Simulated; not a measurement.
# Work function of hcp Os face by face (PBEsol)

Does the work function of Os follow how densely a face is packed?

All values are computed: unnamed code, PBEsol, plane waves, scalar-relativistic unless marked; slabs or sheets with vacuum, the vacuum level from the planar mean of the electrostatic potential.

```
 face  atoms in the slab  top-layer atoms per Å²  work function (eV)
(100)                 12                   0.085                5.19
(001)                  6                   0.154                5.44
```

The densest face listed is +0.25 eV against the most open one. That fits Smoluchowski's order: on an open face electrons flow from the ridges into the troughs, which leaves a dipole with its positive end outwards and lowers the barrier.

The slabs are 1×1 cuts on the parent's lattice, 10.6 to 12.4 Å between the outer relaxed layers. Two faces can't establish a trend.

Wall times in the study that this comes from, which may hold more runs than are used here (PBEsol, Os, cutoff 420 eV), on shared hosts:

| run | atoms | k-mesh | hardware | wall time |
| --- | --- | --- | --- | --- |
| relaxation of atoms | 12 | 12×8×1 | 4 threads of Arm Neoverse V1 | 94 s |
| SCF, states at listed k-points, fields at the nuclei and DOS | 12 | 14×10×1 | 4 threads of Arm Neoverse V1 | 67 s |
| relaxation of atoms | 6 | 12×12×1 | 8 threads of Arm Neoverse V1 | 7.6 s |
| SCF, states at listed k-points and DOS | 6 | 18×18×1 | 4 threads of Intel Xeon at 2.80GHz (Skylake/Cascade Lake) | 11 s |

[Logs are printed without paths, hosts, clocks, repeated set-up lines and the standing remarks that a program may print on its own settings, such as how far it seeks lower states.]
